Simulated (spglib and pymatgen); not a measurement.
# CrOF in Pmmn

Space group Pmmn, origin choice 1 (No. 59); a = 2.9967 Å, b = 3.8852 Å, c = 5.6788 Å, α = β = γ = 90.00°

```
atom  site  symmetry       x       y       z
----  ----  --------  ------  ------  ------
Cr      2a       mm2  0.0000  0.0000  0.8486
O       2b       mm2  0.5000  0.0000  0.0800
F       2b       mm2  0.0000  0.5000  0.3697
```

All O atoms are moved by 0.15 Å along [110], the rest is kept.

### Question
What space group results, and how do the sites split?

### Answer
Monoclinic, point group m (order 2, from 8), Pearson symbol mP6. Geometry alone; nothing is said of energy. Sites in one of the equivalent settings:

Space group Pc (No. 7); a = 2.9967 Å, b = 5.6788 Å, c = 4.9066 Å, α = γ = 90.00°, β = 127.64°

```tsv
atom	site	symmetry	x	y	z
Cr	2a	1	0.0000	0.8486	0.0000
O	2a	1	0.5000	0.0800	0.9694
F	2a	1	0.5000	0.3697	0.5000
```

Coordinates from mp-752944 of the Materials Project (computed, not measured). Analysis: spglib and pymatgen, 0.01 Å.
